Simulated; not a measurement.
The gradient vanishes at this geometry of [Sb(Me)3]+.

```xyz
13

Sb    -0.0304     0.0125     0.7550
C      0.1855    -2.0113     0.0708
H      1.1070    -2.4222     0.4763
H      0.2262    -1.9727    -1.0193
H     -0.6741    -2.5879     0.4041
C      1.6465     1.1695     0.0767
H      2.5584     0.7329     0.4771
H      1.5267     2.1950     0.4183
H      1.6415     1.1223    -1.0139
C     -1.8356     0.8434    -0.0583
H     -2.6796     0.2473     0.2806
H     -1.7419     0.7980    -1.1450
H     -1.9302     1.8733     0.2775
```
Charge +1, spin multiplicity 2.

A frequency calculation with B3LYP (VWN5)/def2-TZVP with def2 ECPs, unrestricted follows. What does it show?

Minimum. Harmonic wavenumbers (cm⁻¹): 74, 85, 87, 141, 142, 142, 483, 515, 515, 743, 744, 760, 867, 870, 870, 1231, 1231, 1267, 1420, 1430, 1430, 1444, 1444, 1459, 3045, 3045, 3047, 3144, 3145, 3147, 3172, 3173, 3173. No other multiplicity that converged ends lower. At this point <S²> = 0.75. Spin–orbit coupling is left out, which matters for heavy atoms.
